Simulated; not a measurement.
Unnamed-code run on RuAl (P4mm, 2 atoms in the cell): relaxation of the atoms.

Method of the run: PBE (plane waves, PAW; the unnamed code).

The change in words: one atom moved by 0.15 angstrom; relax: default → atoms; relax.f_tol: default → 0.1 eV/Å. Reference geometry:
```yaml
crystal:
  lattice:
    - [2.97505, 0.00000, 0.00000]
    - [0.00000, 2.97505, 0.00000]
    - [0.00000, 0.00000, 2.97505]
  atoms:
    - { symbol: Al, position: [0.50000, 0.50000, 0.50000] }
    - { symbol: Ru, position: [0.00000, 0.00000, 0.00000] }
```

Reference input (self-consistent single point, DFT, PBE, plane waves, default PAW files): basis.ecutwfc = 420 eV; kpoints.mp_grid.grid = 11 11 11; hamiltonian.xc = pbe; hamiltonian.pseudopotentials = {kind: paw} (the program's default PAW files); scf.occupations.method = fermi_dirac; scf.occupations.width = 0.1 eV. This run's input differs from it in these lines:

```diff
@@ -7,3 +7,3 @@
   atoms:
-    - { symbol: Al, position_ang: [1.48752500, 1.48752500, 1.48752500] }
+    - { symbol: Al, position_ang: [1.48752500, 1.48752500, 1.63752405] }
     - { symbol: Ru, position_ang: [0.00000000, 0.00000000, 0.00000000] }
@@ -22,2 +22,4 @@
     width: 0.1 eV
+relax:
+  f_tol: 0.1
 output:
```

Output (repeated stretches shortened):

```
   [... SCF lines of the steps left out ...]
relax step   1: F+E_penalty+E_count = -6417.37892012 eV  Δ(F+E_penalty+E_count) = +0.000e0 eV  max|allowed force component| = 1.242e0 eV/Å  Δτ_max = 0.0000 Å  (6 SCF iters, dr2 threshold 1.00e-4 eV, accepted)
relax step   2: F+E_penalty+E_count = -6417.45893553 eV  Δ(F+E_penalty+E_count) = -8.002e-2 eV  max|allowed force component| = 4.732e-1 eV/Å  Δτ_max = 0.0466 Å  (6 SCF iters, dr2 threshold 9.65e-5 eV, accepted)
relax step   3: F+E_penalty+E_count = -6417.47238712 eV  Δ(F+E_penalty+E_count) = -1.345e-2 eV  max|allowed force component| = 2.445e-3 eV/Å  Δτ_max = 0.0283 Å  (6 SCF iters, dr2 threshold 1.40e-5 eV, accepted)
relax step   4: F+E_penalty+E_count = -6417.47238712 eV  Δ(F+E_penalty+E_count) = -9.004e-11 eV  max|allowed force component| = 2.446e-3 eV/Å  Δτ_max = 0.0000 Å  (6 SCF iters, accepted)
the relaxation is at rest under the 8 symmetry operations that the run kept from its start: a minimum is not shown …
Free energy (F): -6417.472387 eV
Internal energy: -6417.418751 eV  (E = F + TS)
E sigma→0 (E₀):  -6417.445569 eV
Entropy (-TS):   -0.053636 eV (-26.818 meV/atom)
Fermi energy:    16.447668 eV
--- Forces (eV/Å), atoms counted from 1 ---
  atom   1  Al     0.00000000     0.00000000    -0.00244597
  atom   2  Ru    -0.00000000     0.00000000     0.00244586
--- Stress (GPa, compression-positive) ---
        6.532617       0.000000       0.000000
        0.000000       6.532617       0.000000
        0.000000       0.000000       6.532615
  P = ⅓ Tr σ = 6.5326 GPa (65.326 kbar)
  The stress holds the Pulay correction. Without it, at fixed plane waves, as pw.x and ABINIT print it: P = 6.4628 GPa
--- Relaxed structure (4 steps of the walk, 4 accepted, 0 SCFs on fresh bases) ---
  F+E_penalty+E_count = -6417.47238712 eV   max|allowed force component| = 2.446e-3 eV/Å
  atoms:
    - { symbol: Al, position: [0.5, 0.5, 0.5252588297365143] }
    - { symbol: Ru, position: [-1.618401324672893e-35, 0.0, 0.02516017162480747] }
```

The run converged.  The full log also holds: “iter 4 did not close the SCF: its close was put off for the readings that it lacked (scf_convergence_deferred on its scf_iter line)”. The full log also holds: “iter 2 did not close the SCF: its close was put off for the readings that it lacked (scf_convergence_deferred on its scf_iter line)”.

Summary of the result:
```
Quantity                                                Result
-----------------------------------------------  -------------
Free energy E − TS (on the zero of these files)  -6417.4724 eV
Fermi level (on the code's own zero)                  16.45 eV
Pressure                                              6.53 GPa
Largest force (vector length)                       0.002 eV/Å
Relaxation steps                                             4
```

The starting cell has typed, rounded lattice constants, without a prior relaxation at this level. Its lattice was rescaled by up to half a per cent. For this run, on top of that: one atom moved by 0.15 angstrom. Spin polarisation is off. The relaxation keeps the symmetry of its start, so its end need not be a minimum. The unnamed code's pressure includes its estimate of the finite-basis (Pulay) stress.

Keys are those of the unnamed code.
